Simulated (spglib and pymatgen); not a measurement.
# Sr2TlCuO5: one structure

An unreduced description of a crystal follows.

```cif
data_CuO5Sr2Tl
_chemical_formula_sum 'Cu1 O5 Sr2 Tl1'
_space_group_name_H-M_alt 'P 1'
_space_group_IT_number 1
_cell_length_a 3.74078
_cell_length_b 9.85741
_cell_length_c 5.29026
_cell_angle_alpha 105.565
_cell_angle_beta 135.000
_cell_angle_gamma 67.698
loop_
_space_group_symop_operation_xyz
  'x, y, z'
loop_
_atom_site_label
_atom_site_type_symbol
_atom_site_fract_x
_atom_site_fract_y
_atom_site_fract_z
_atom_site_occupancy
Cu1 Cu 0.61532 0.86508 0.67073 1
O1 O 0.11532 0.36508 0.17073 1
O2 O 0.11532 0.86508 0.67073 1
O3 O 0.11532 0.86508 0.17073 1
O4 O 0.34650 0.13390 0.67073 1
O5 O 0.88414 0.59626 0.67073 1
Sr1 Sr 0.82924 0.65116 0.17073 1
Sr2 Sr 0.40140 0.07900 0.17073 1
Tl1 Tl 0.11532 0.36508 0.67073 1
```

**Question.** What is the symmetry of this crystal? Give space group, standard cell and sites.

**Answer.** Tetragonal, point group 4/mmm, Pearson symbol tP9; the primitive cell holds 9 atoms. Sites, in one of the equivalent choices of origin:

Space group P4/mmm (No. 123); a = b = 3.7408 Å, c = 9.1200 Å, α = β = γ = 90.00°

| atom | site | symmetry | x | y | z |
|---|---|---|---|---|---|
| Sr | 2h | 4mm | 0.5000 | 0.5000 | 0.2861 |
| Tl | 1a | 4/mmm | 0.0000 | 0.0000 | 0.0000 |
| Cu | 1b | 4/mmm | 0.0000 | 0.0000 | 0.5000 |
| O | 2g | 4mm | 0.0000 | 0.0000 | 0.2312 |
| O | 2e | mmm. | 0.0000 | 0.5000 | 0.5000 |
| O | 1c | 4/mmm | 0.5000 | 0.5000 | 0.0000 |

Coordinates from mp-620290 of the Materials Project (computed, not measured). By spglib and pymatgen, symprec 0.01 Å.
